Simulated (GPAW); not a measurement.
# How NaGeN absorbs and reflects light

Aim: the dielectric function of NaGeN, and the optical constants that follow from it.

Calculated with GPAW 26.7.0; DFT, PBE, plane-wave PAW (GPAW data sets), scalar-relativistic, RPA, optical limit.

Report form: the programs' logs are mostly left out.

**1. Set-up**

Symmetry: P6_3mc, No. 186, hexagonal system. The conventional cell has a = 3.105 Å, b = 3.105 Å, c = 10.522 Å, α = 90.00°, β = 90.00°, γ = 120.00°. Nearest to Ge lie 3 N at 2.02 Å. Nearest to Na lie 3 N at 2.49 Å. Nearest to N lie 3 Ge at 2.02 Å and 3 Na at 2.49 Å. Farther neighbours and most contacts between anions are not listed.

**2. Ground state**

The self-consistent density comes first; it also tells whether there is a gap, which decides the occupations and the need for a Drude term.

This step: DFT, PBE, plane-wave PAW (GPAW data sets), scalar-relativistic, ground state (GPAW 26.7.0).

gs.py reads:

```python
from ase import Atoms
from ase.dft.bandgap import bandgap
from gpaw import GPAW, PW, FermiDirac

atoms = Atoms(['Ge', 'Ge', 'Na', 'Na', 'N', 'N'],
              cell=[[3.10533258, 0.00000000, 0.00000000],
                    [-1.55266629, 2.68929690, 0.00000000],
                    [0.00000000, 0.00000000, 10.52185600]],
              scaled_positions=[[0.00000000, 0.00000000, 0.00089400],
                                [0.00000000, 0.00000000, 0.50089400],
                                [0.33333333, 0.66666667, 0.25378700],
                                [0.66666667, 0.33333333, 0.75378700],
                                [0.66666667, 0.33333333, 0.08995900],
                                [0.33333333, 0.66666667, 0.58995900]],
              pbc=[True, True, True])
atoms.calc = GPAW(mode=PW(450), xc='PBE', kpts={'size': (8, 8, 2), 'gamma': True},
                  occupations=FermiDirac(0.05), maxiter=150, txt='gs.txt')
print('energy (eV)', atoms.get_potential_energy())
print('Fermi level (eV)', atoms.calc.get_fermi_level())
print('valence electrons', atoms.calc.get_number_of_electrons())
print('gap (eV)', bandgap(atoms.calc, output=None)[0])
print('direct gap (eV)', bandgap(atoms.calc, direct=True, output=None)[0])
atoms.calc.write('gs.gpw')
```

Launch:

```bash
OMP_NUM_THREADS=1 python gs.py
```

The job ended after 13 s (1 thread of Arm Neoverse V2, shared host; peak memory 0.17 GiB).

Read-outs, printed or worked out from the files:

- energy: -27.28 eV
- Fermi energy: 5.595 eV
- gap on the k-mesh: 1.394 eV
- direct gap on the mesh: 1.664 eV
- electrons: 32

There is a gap, 1.39 eV on this mesh (points off the mesh can give less), so no carriers' term is needed.

**3. Bands for the response**

The response needs many more empty bands than the density does.

This step: DFT, PBE, plane-wave PAW (GPAW data sets), scalar-relativistic, bands at fixed density (GPAW 26.7.0).

nscf.py reads:

```python
from ase.dft.bandgap import bandgap
from gpaw import GPAW, FermiDirac

calc = GPAW('gs.gpw').fixed_density(kpts={'size': (12, 12, 6), 'gamma': True}, nbands=52, convergence={'bands': 46},
                                    occupations=FermiDirac(0.001), txt='nscf.txt')
print('gap (eV)', bandgap(calc, output=None)[0])
print('direct gap (eV)', bandgap(calc, direct=True, output=None)[0])
print('top band over the Fermi level (eV)', min(calc.get_eigenvalues(kpt=k)[45] for k in range(len(calc.get_ibz_k_points()))) - calc.get_fermi_level())
calc.write('full.gpw', mode='all')
```

Launch:

```bash
OMP_NUM_THREADS=1 python nscf.py
```

It took 2.4 min on 1 thread; peak memory 0.37 GiB.

Numbers from this step:

```
gap on the k-mesh : 1.383 eV
```

**4. Dielectric function, RPA**

Local fields let the induced charge screen the field inside the cell, which as a rule lowers ε, most along directions where the density is uneven.

This step: DFT, PBE, plane-wave PAW (GPAW data sets), scalar-relativistic, RPA, optical limit (GPAW 26.7.0).

df.py reads:

```python
from gpaw.response.df import DielectricFunction

df = DielectricFunction('full.gpw', frequencies={'type': 'nonlinear', 'domega0': 0.03, 'omega2': 8},
                        ecut=30,
                        eta=0.1,
                        nbands=46,
                        txt='df.txt')
for direction in ['x', 'z']:
    df.get_dielectric_function(xc='RPA', direction=direction, filename=f'df_{direction}.csv')
```

Launch:

```bash
OMP_NUM_THREADS=1 python df.py
```

Wall time 22 s (1 thread); peak memory 0.28 GiB.

This step gave:

- electronic dielectric constant ε∞, mean over x, y and z (by symmetry where fewer were run): 6.882
- main peak of Im epsilon, first axis: 3.285 eV

Some rows of df_x.csv (energy; Re and Im without local fields; Re and Im with them):

```text
0.000000, 8.103657, 0.000000, 7.548277, -0.000000
0.555532, 8.235095, 0.048770, 7.663595, 0.042740
1.143969, 8.715053, 0.121392, 8.082775, 0.105623
1.768324, 9.905965, 0.297277, 9.111140, 0.255241
2.431988, 13.673523, 1.796730, 12.213824, 1.469445
3.138794, 13.906259, 16.466443, 14.229748, 12.126333
3.893091, 1.696600, 8.521428, 2.103576, 9.401902
4.699832, 6.310231, 6.169608, 5.604829, 5.909217
5.564682, -0.233893, 11.236797, 0.241753, 10.259289
6.494155, 0.815854, 4.176860, 0.866660, 3.561819
7.495775, -0.422475, 6.004786, -0.111830, 5.282741
8.578281, -1.541543, 3.621260, -0.965128, 3.545116
9.751884, -2.439999, 2.958150, -2.042392, 3.202992
11.028587, -1.109304, 1.579808, -0.920078, 1.645331
12.422601, -0.846702, 0.724763, -0.790908, 0.841625
13.950874, -0.346456, 0.705059, -0.279972, 0.755879
15.633783, -0.202767, 0.721643, -0.079464, 0.821339
17.496047, 0.022055, 0.292002, 0.031460, 0.367477
```

The Im ε has structure finer than the step of the table below, so its rows give means over 0.5 eV, whole bins alone (the curve runs from 0 to 19.4 eV). Peaks (eV: height): E ∥ x 3.30: 14.5, 5.37: 11.6, 6.93: 6.23; E ∥ z 2.02: 2.92, 3.22: 7.50, 3.85: 4.74, 5.37: 4.69, 7.21: 4.62, 8.21: 4.28, 16.34: 1.62.

Values under the direct gap are tails of Lorentzian lines. Im ε against photon energy; means over each step:

```
photon energy (eV)   E ∥ x   E ∥ z
               0.5  0.0385  0.0381
               1.0  0.0883   0.103
               1.5   0.175   0.483
               2.0   0.431    1.86
               2.5    2.33    3.61
               3.0    8.20    5.97
               3.5    11.9    5.04
               4.0    7.09    3.40
               4.5    5.58    1.92
               5.0    8.17    2.10
               5.5    10.7    4.42
               6.0    6.14    4.10
               6.5    3.97    3.57
               7.0    5.65    4.20
               7.5    5.00    3.94
               8.0    4.42    3.86
               8.5    3.50    3.46
               9.0    3.65    1.98
               9.5    3.48    1.43
              10.0    2.35    1.21
              10.5    1.78    1.38
              11.0    1.61    1.40
              11.5    1.48    1.12
              12.0    1.27   0.940
              12.5   0.895   0.692
              13.0   0.868   0.784
              13.5   0.849   0.900
              14.0   0.745   0.910
              14.5   0.597   0.834
              15.0   0.636   0.798
              15.5   0.802   0.847
              16.0   0.655    1.31
              16.5   0.555    1.54
              17.0   0.494    1.41
              17.5   0.392    1.07
              18.0   0.358   0.768
              18.5   0.340   0.675
              19.0   0.305   0.538
```

Re ε against photon energy:

```
photon energy (eV)    E ∥ x   E ∥ z
               0.0     7.55    5.55
               0.5     7.64    5.64
               1.0     7.95    5.95
               1.5     8.56    6.81
               2.0     9.79    7.62
               2.5     12.7    7.36
               3.0     15.4    5.73
               3.5     4.29    1.56
               4.0    0.993   0.918
               4.5     4.68    2.33
               5.0     4.93    4.05
               5.5    0.620    3.30
               6.0    -2.18    1.99
               6.5    0.904    2.45
               7.0  -0.0101    1.92
               7.5   -0.135   0.735
               8.0   -0.552   0.790
               8.5   -0.859  -0.800
               9.0   -0.480  -0.728
               9.5    -1.48  -0.255
              10.0    -1.73  0.0283
              10.5    -1.43   0.489
              11.0   -0.925   0.387
              11.5   -0.799  0.0819
              12.0   -0.971   0.282
              12.5   -0.656   0.469
              13.0   -0.425   0.731
              13.5   -0.437   0.847
              14.0   -0.277   0.652
              14.5   -0.197   0.788
              15.0  -0.0104   0.860
              15.5  0.00356    1.11
              16.0   -0.110    1.17
              16.5  -0.0759   0.657
              17.0   0.0209   0.355
              17.5   0.0332  0.0302
              18.0    0.106   0.145
              18.5    0.168   0.299
              19.0    0.210   0.326
```

The reflectivity at normal incidence has structure finer than the step of the table below, so its rows give means over 1 eV, whole bins alone (the curve runs from 0 to 19.4 eV). Peaks (eV: height): E ∥ x 3.3: 43.0, 5.8: 48.3, 8.3: 38.3, 9.9: 47.3, 12.3: 43.7, 15.8: 23.3; E ∥ z 3.2: 31.1, 3.9: 24.1, 5.4: 22.8, 7.3: 25.7, 8.8: 37.1, 11.4: 17.5, 17.4: 16.6.

The reflectivity at normal incidence by photon energy; means over each step:

```
photon energy (eV)  E ∥ x (%)  E ∥ z (%)
                 1       22.8       17.8
                 2       27.1       22.2
                 3       37.8       27.3
                 4       31.3       17.2
                 5       33.0       15.4
                 6       39.9       20.4
                 7       29.8       22.0
                 8       34.9       25.7
                 9       33.2       30.9
                10       42.7       15.7
                11       37.5       14.3
                12       38.8       10.9
                13       31.8       4.53
                14       29.3       5.28
                15       18.5       3.79
                16       21.7       6.75
                17       21.4       13.2
                18       16.3       12.6
```

Values under the direct gap are tails of Lorentzian lines. Table of Im ε, E ∥ x by photon energy; read off at these points:

```
photon energy (eV)  without local fields  with local fields
              0.00                     0                  0
              0.50                0.0435             0.0381
              1.00                0.0998             0.0870
              1.50                 0.197              0.170
              2.00                 0.491              0.425
              2.50                  2.64               2.13
              3.00                  9.83               6.98
              3.22                  17.7               14.1
              3.30                  16.6               14.5
              3.50                  11.5               11.7
              4.00                  6.53               7.24
              4.50                  5.81               5.70
              5.00                  8.82               8.16
              5.32                  13.3               11.6
              5.37                  13.2               11.6
              5.50                  11.7               10.6
              6.00                  6.14               5.83
              6.50                  4.21               3.60
              6.93                  6.64               6.23
              7.00                  6.42               6.10
              7.50                  6.01               5.29
              8.00                  5.09               4.42
              8.50                  3.69               3.52
              9.00                  3.98               3.79
              9.50                  3.19               3.24
             10.00                  2.05               2.13
             10.50                  1.59               1.68
             11.00                  1.55               1.62
             11.50                  1.41               1.46
             12.00                  1.09               1.26
             12.50                 0.743              0.834
             13.00                 0.799              0.885
             13.50                 0.789              0.883
             14.00                 0.701              0.753
             14.50                 0.522              0.547
             15.00                 0.599              0.628
             15.50                 0.778              0.851
             16.00                 0.552              0.649
             16.50                 0.484              0.556
             17.00                 0.417              0.502
             17.50                 0.292              0.367
             18.00                 0.288              0.349
             18.50                 0.280              0.343
             19.00                 0.251              0.308
```

The refractive index n and extinction k by photon energy:

```
photon energy (eV)  n, E ∥ x  k, E ∥ x  n, E ∥ z  k, E ∥ z
                 0      2.75         0      2.36         0
                 1      2.82    0.0154      2.44    0.0201
                 2      3.13    0.0679      2.80     0.488
                 3      4.02     0.867      2.60      1.02
                 4      2.04      1.78      1.51      1.17
                 5      2.69      1.52      2.06     0.458
                 6      1.42      2.05      1.80      1.11
                 7      1.75      1.75      1.82      1.18
                 8      1.40      1.58      1.55      1.27
                 9      1.29      1.47     0.820      1.18
                10     0.714      1.50     0.776     0.757
                11     0.687      1.18     0.958     0.729
                12     0.555      1.13     0.806     0.607
                13     0.528     0.839     0.958     0.432
                14     0.513     0.735     0.941     0.484
                15     0.556     0.565      1.01     0.408
                16     0.524     0.620      1.21     0.537
                17     0.511     0.490     0.947     0.736
                18     0.485     0.360     0.674     0.556
                19     0.540     0.285     0.686     0.380
```

Optical constants at common wavelengths, from n + ik = √ε:

```
wavelength (nm)   n x    k x  R (%) x   1/α x   n z    k z  R (%) z   1/α z
           1550  2.79  0.012     22.3   11 µm  2.41  0.014     17.1  8.7 µm
           1064  2.85  0.019     23.1  4.4 µm  2.48  0.027     18.1  3.1 µm
            633  3.11  0.062     26.4  812 nm  2.85  0.386     23.9  130 nm
            532  3.39  0.145     29.7  291 nm  2.84  0.530     24.4   80 nm
            450  3.63  0.622     33.5   58 nm  2.80  0.902     26.5   40 nm
            365  3.18  2.127     42.2   14 nm  1.99  1.513     29.1   19 nm
            193  1.33  1.254     24.1   12 nm  1.81  0.917     17.2   17 nm
```

Below the direct gap, k and the depth come from the tails of the Lorentzian lines, not from transitions.

Rows near the edge hang on the gap, which this functional as a rule makes too small, and phonon-assisted absorption is left out.

At 1064 nm the birefringence n(z) − n(x) is -0.369: the crystal is uniaxial negative at this level.

**5. Summary of results**

```
electronic dielectric constant ε∞, mean over x, y and z (by symmetry where fewer were run) (RPA) : 6.88
main peak of Im epsilon, first axis                                                              : 3.28 eV
```

At this level (PBE, RPA) NaGeN has a mean ε∞ = 6.88 and n = 2.79 at 1550 nm (E ∥ x), and Im ε peaks at 3.3 eV (E ∥ x). On the mesh the gap is 1.38 eV and the least direct gap 1.66 eV, so on this mesh the band edges lie at different points. Local fields change the static value along x from 8.10 to 7.55 (-7 %). Distinct maxima of Im ε, read by a parabola through the highest points, lie at 3.28 eV (15), 3.86 eV (9.6), 5.35 eV (12) and 6.95 eV (6.3) for E ∥ x. The static values by axis are 7.55 (x), 5.55 (z). At 1064 nm the birefringence n(z) − n(x) is -0.369: the crystal is uniaxial negative at this level. Excitons and phonon-assisted transitions are missing; PBE gaps are as a rule too small, which pulls the onset down and ε∞ up. The sum runs over mesh points, so small or evenly spaced maxima can still be ripples of the mesh. The curves end at 19 eV, about where the summed bands run out. Besides steps told in other documents, this task had 2 runs with a known fault of program or setting; those not told in a step above aren't shown.

[Machine, clock and banner lines and Python warnings are left out of the logs.]

[Logs are printed without paths, hosts, clocks, repeated set-up lines and the standing remarks that a program may print on its own settings, such as how far it seeks lower states.]

[Hosts, paths, dates, database ids (printed as entryN), source tags and the programs' standing remarks are cut or masked in the printed files.]
